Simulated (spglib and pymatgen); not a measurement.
Simulated powder pattern, Fe Kα, λ = 1.93735 Å (kinematic, ideal powder, no thermal factors, no anomalous dispersion; the 14 strongest lines at most, above 1 %, up to 2θ = 90°):

```tsv
2θ (°)	I/Imax (%)
25.49	61
28.25	76
30.68	100
31.95	45
37.90	42
38.83	44
39.89	91
41.32	73
41.72	68
42.17	61
42.23	63
43.58	32
58.77	30
73.69	38
```

Pick the candidate that matches the pattern.
A. Rb6AlSb3, P2₁/m (No. 11), a = 10.7657 Å, b = 6.2722 Å, c = 12.4374 Å, α = γ = 90.00°, β = 100.74°
B. Rb4CdCl6, R-3c, hexagonal axes (No. 167), a = b = 12.5006 Å, c = 15.6132 Å, α = β = 90.00°, γ = 120.00°
C. RbAlCl4, Pnma (No. 62), a = 11.2379 Å, b = 7.0391 Å, c = 9.2777 Å, α = β = γ = 90.00°
D. RbAlH4, Pnma (No. 62), a = 9.3424 Å, b = 5.8107 Å, c = 7.5620 Å, α = β = γ = 90.00°

C, RbAlCl4, Pnma (No. 62), a = 11.2379 Å, b = 7.0391 Å, c = 9.2777 Å, α = β = γ = 90.00°

Other candidates: Rb6AlSb3, DFT-relaxed, Materials Project mp-9698; Rb4CdCl6, DFT-relaxed, Materials Project mp-22930; RbAlH4, DFT-relaxed, Materials Project mp-1209241.

Structure: Materials Project mp-1209422, relaxed with DFT. Worked out with spglib and pymatgen to 0.01 Å.
